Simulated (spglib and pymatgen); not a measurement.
Space group P6₃/mmc (No. 194); a = b = 4.734 Å, c = 15.392 Å, α = β = 90.00°, γ = 120.00°

```tsv
atom	site	symmetry	x	y	z
Ti	4e	3m.	0.0000	0.0000	0.0943
Ti	4f	3m.	0.6667	0.3333	0.1553
Co	4f	3m.	0.3333	0.6667	0.1254
Co	6g	.2/m.	0.5000	0.5000	0.5000
Co	6h	mm2	0.1640	0.3280	0.2500
```

Problem. Decompose the zone-centre vibrations into irreducible representations and say which are IR or Raman active.

Solution. Point group 6/mmm, 24 atoms in the primitive cell, 72 modes. Γ = 4A1g + A2g + 4B1g + 4E1g + 5E2g + A1u + 6A2u + 2B1u + 6B2u + 8E1u + 7E2u. Acoustic: A2u + E1u. IR active: 5A2u + 7E1u. Raman active: 4A1g + 4E1g + 5E2g. Silent: A2g + 4B1g + A1u + 2B1u + 6B2u + 7E2u. (Labels as in phonopy's character tables, standard setting.)

Coordinates from mp-1191422 of the Materials Project (computed, not measured). Analysis: spglib and pymatgen, 0.01 Å.
